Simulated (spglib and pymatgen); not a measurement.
Sc(MnGe)₆ in P6/mmm

```cif
data_Ge6Mn6Sc
_chemical_formula_sum 'Sc1 Mn6 Ge6'
_space_group_name_H-M_alt 'P6/mmm'
_space_group_IT_number 191
_space_group_name_Hall '-P 6 2'
_cell_length_a 5.10111
_cell_length_b 5.10111
_cell_length_c 8.12008
_cell_angle_alpha 90.000
_cell_angle_beta 90.000
_cell_angle_gamma 120.000
loop_
_atom_site_label
_atom_site_type_symbol
_atom_site_symmetry_multiplicity
_atom_site_Wyckoff_symbol
_atom_site_fract_x
_atom_site_fract_y
_atom_site_fract_z
_atom_site_occupancy
Sc1 Sc 1 b 0.00000 0.00000 0.50000 1
Mn1 Mn 6 i 0.50000 0.50000 0.24956 1
Ge1 Ge 2 e 0.00000 0.00000 0.16165 1
Ge2 Ge 2 d 0.33333 0.66667 0.50000 1
Ge3 Ge 2 c 0.33333 0.66667 0.00000 1
```

How many optical modes are there at Γ, of which symmetry, and which show in IR and Raman spectra?

Point group 6/mmm, 13 atoms in the primitive cell, 39 modes. Γ = 2A1g + 3B1g + B2g + 3E1g + 3E2g + 5A2u + B1u + B2u + 6E1u + E2u. Acoustic: A2u + E1u. IR active: 4A2u + 5E1u. Raman active: 2A1g + 3E1g + 3E2g. Silent: 3B1g + B2g + B1u + B2u + E2u. (Labels as in phonopy's character tables, standard setting.)

Coordinates from mp-19936 of the Materials Project (computed, not measured). Analysis: spglib and pymatgen, 0.01 Å.
